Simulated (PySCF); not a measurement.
Gas-phase reaction: AlH3.NH3 + 2 N = AlH3 + 3 NH

Method: PySCF energies plus ideal-gas RRHO corrections (1 bar). † marks an energy on the PBE0/def2-TZVP geometry and frequencies; other levels use their own. MP2 freezes the core. 6-31G* has spherical d functions here. Open shells (unrestricted): N (multiplicity 4), NH (multiplicity 3); the rest are closed-shell singlets. Adducts (AlH3.NH3) have no counterpoise correction, and HF, PBE, BLYP, B3LYP and PBE0 lack dispersion. AlH3.NH3, AlH3: computed as isolated molecules; such fragments, hydroxides, amides, oligomers or adducts are transient or little studied in the gas. MP2 isn't extrapolated to the basis-set limit.

| level | ΔH°(298 K), kJ |
|---|---|
| HF/6-31G* | (withheld) |
| M06-2X/def2-TZVP† | (withheld) |
| MP2/def2-SVP† | 352 |
| MP2/def2-TZVPP† | 332 |
| PBE0/def2-QZVP† | (withheld) |
| PBE0/def2-TZVP | 255 |
| r2SCAN/def2-TZVP† | 269 |

Q: Some entries are withheld; supply them.

A: 
- HF/6-31G*, ΔH°(298 K), kJ: 286
- M06-2X/def2-TZVP†, ΔH°(298 K), kJ: 289
- PBE0/def2-QZVP†, ΔH°(298 K), kJ: 253
